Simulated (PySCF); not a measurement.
Gas-phase reaction: AlF₃ + 3 AlH ⇌ 4 Al + 3 HF

Energies from PySCF, thermal terms from the rigid-rotor harmonic-oscillator model, ideal gas at 1 bar. Table values come from the NASA 1993 polynomials. After a fit of one offset per element over all species, the range-separated, M06-2X, PBE0/def2-QZVP and CCSD(T)/def2-TZVPP enthalpies, where run, lie to one side of the table for AlH (-36 kJ/mol): a fault of the table's entry, another state or a shared error of the levels is possible; this was not checked at source. † marks an energy on the PBE0/def2-TZVP geometry and frequencies; other levels use their own. 6-31G* has spherical d functions here. Open shells (unrestricted): Al (multiplicity 2); the rest are closed-shell singlets. Spin-orbit splitting is ignored; it lowers the true energy and changes the entropy of Al. B3LYP is the form with VWN-RPA correlation. The table's entry may be an old estimate for AlF₃, AlH (not checked at source).

| level | ΔH°(298 K), kJ |
|---|---|
| table | 932.3 |
| B3LYP/6-31G* | (withheld) |
| B3LYP/def2-TZVP† | 966.2 |
| BLYP/def2-TZVP† | (withheld) |
| PBE0/def2-SVP† | 949.3 |
| PBE0/def2-TZVP | (withheld) |
| ωB97X-V/def2-TZVP† | 1004.7 |

Question: Fill in the missing entries.

Answer: 
- B3LYP/6-31G*, ΔH°(298 K), kJ: 1047.5
- BLYP/def2-TZVP†, ΔH°(298 K), kJ: 954.4
- PBE0/def2-TZVP, ΔH°(298 K), kJ: 929.0
